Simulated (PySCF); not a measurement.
Gas-phase reaction: 3 Ga(CH3)3 + 3 C2H5 + 3 N → 3 Ga(CH3)3.NH3 + C6H6

Computed with PySCF and rigid-rotor harmonic-oscillator thermochemistry at 1 bar. † marks an energy on the PBE0/def2-TZVP geometry and frequencies; other levels use their own. MP2 and CCSD(T) freeze the core. Open shells (unrestricted): C2H5 (multiplicity 2), N (multiplicity 4); the rest are closed-shell singlets. B3LYP is the form with VWN-RPA correlation. Ga: all electrons, no relativistic terms. Adducts (Ga(CH3)3.NH3) have no counterpoise correction, and HF, PBE, BLYP, B3LYP and PBE0 lack dispersion. MP2 isn't extrapolated to the basis-set limit. CCSD(T) isn't extrapolated to the basis-set limit.

```json
[
 {"level": "B3LYP/def2-TZVP†", "ΔH°(298 K), kJ": "…"},
 {"level": "CCSD(T)/def2-SVP†", "ΔH°(298 K), kJ": "-1863"},
 {"level": "HF/def2-TZVP†", "ΔH°(298 K), kJ": "-1001"},
 {"level": "MP2/def2-SVP†", "ΔH°(298 K), kJ": "…"},
 {"level": "MP2/def2-TZVPP†", "ΔH°(298 K), kJ": "…"},
 {"level": "PBE/def2-SVP", "ΔH°(298 K), kJ": "…"},
 {"level": "PBE/def2-TZVP†", "ΔH°(298 K), kJ": "-2090"},
 {"level": "PBE0/def2-SVP†", "ΔH°(298 K), kJ": "-2023"},
 {"level": "PBE0/def2-TZVP", "ΔH°(298 K), kJ": "-1981"},
 {"level": "LDA/def2-TZVP†", "ΔH°(298 K), kJ": "-2495"},
 {"level": "ωB97X-V/def2-TZVP†", "ΔH°(298 K), kJ": "-2018"}
]
```

**Question.** What belongs in the gaps?

**Answer.** 
- B3LYP/def2-TZVP†, ΔH°(298 K), kJ: -1942
- MP2/def2-SVP†, ΔH°(298 K), kJ: -1973
- MP2/def2-TZVPP†, ΔH°(298 K), kJ: -2085
- PBE/def2-SVP, ΔH°(298 K), kJ: -2145
